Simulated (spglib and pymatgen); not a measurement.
**Tm8Rh5C12: one structure**

Input:

```yaml
crystal:
  lattice:
    - [13.88270, -1.74074, 0.00000]
    - [13.88270, 1.74074, 0.00000]
    - [-0.56654, 0.00000, 7.32372]
  atoms:
    - { symbol: Tm, position: [0.70680, 0.70680, 0.11550] }
    - { symbol: Tm, position: [0.29320, 0.29320, 0.88450] }
    - { symbol: Tm, position: [0.70010, 0.70010, 0.60930] }
    - { symbol: Tm, position: [0.29990, 0.29990, 0.39070] }
    - { symbol: Tm, position: [0.58800, 0.58800, 0.82790] }
    - { symbol: Tm, position: [0.41200, 0.41200, 0.17210] }
    - { symbol: Tm, position: [0.54700, 0.54700, 0.29630] }
    - { symbol: Tm, position: [0.45300, 0.45300, 0.70370] }
    - { symbol: Rh, position: [0.00000, 0.00000, 0.00000] }
    - { symbol: Rh, position: [0.88950, 0.88950, 0.50530] }
    - { symbol: Rh, position: [0.11050, 0.11050, 0.49470] }
    - { symbol: Rh, position: [0.88370, 0.88370, 0.87380] }
    - { symbol: Rh, position: [0.11630, 0.11630, 0.12620] }
    - { symbol: C, position: [0.97730, 0.97730, 0.24560] }
    - { symbol: C, position: [0.02270, 0.02270, 0.75440] }
    - { symbol: C, position: [0.95220, 0.95220, 0.38750] }
    - { symbol: C, position: [0.04780, 0.04780, 0.61250] }
    - { symbol: C, position: [0.83140, 0.83140, 0.65330] }
    - { symbol: C, position: [0.16860, 0.16860, 0.34670] }
    - { symbol: C, position: [0.78310, 0.78310, 0.63480] }
    - { symbol: C, position: [0.21690, 0.21690, 0.36520] }
    - { symbol: C, position: [0.84150, 0.84150, 0.12770] }
    - { symbol: C, position: [0.15850, 0.15850, 0.87230] }
    - { symbol: C, position: [0.79260, 0.79260, 0.13120] }
    - { symbol: C, position: [0.20740, 0.20740, 0.86880] }
```

Q: Find the space group, the conventional cell and the occupied Wyckoff positions.

A: Monoclinic, point group 2/m, Pearson symbol mS50; the primitive cell holds 25 atoms. Sites, in one of the equivalent choices of origin:

Space group C2/m (No. 12); a = 27.765 Å, b = 3.481 Å, c = 7.346 Å, α = γ = 90.00°, β = 94.42°

```csv
atom,site,symmetry,x,y,z
Tm,4i,m,0.2068,0.5000,0.1155
Tm,4i,m,0.2999,0.0000,0.3907
Tm,4i,m,0.4120,0.0000,0.1721
Tm,4i,m,0.0470,0.5000,0.2963
Rh,2a,2/m,0.0000,0.0000,0.0000
Rh,4i,m,0.1105,0.0000,0.4947
Rh,4i,m,0.1163,0.0000,0.1262
C,4i,m,0.0227,0.0000,0.7544
C,4i,m,0.0478,0.0000,0.6125
C,4i,m,0.1686,0.0000,0.3467
C,4i,m,0.2169,0.0000,0.3652
C,4i,m,0.3415,0.5000,0.1277
C,4i,m,0.2926,0.5000,0.1312
```

Coordinates from mp-1191607 of the Materials Project (computed, not measured). Worked out with spglib and pymatgen to 0.01 Å.
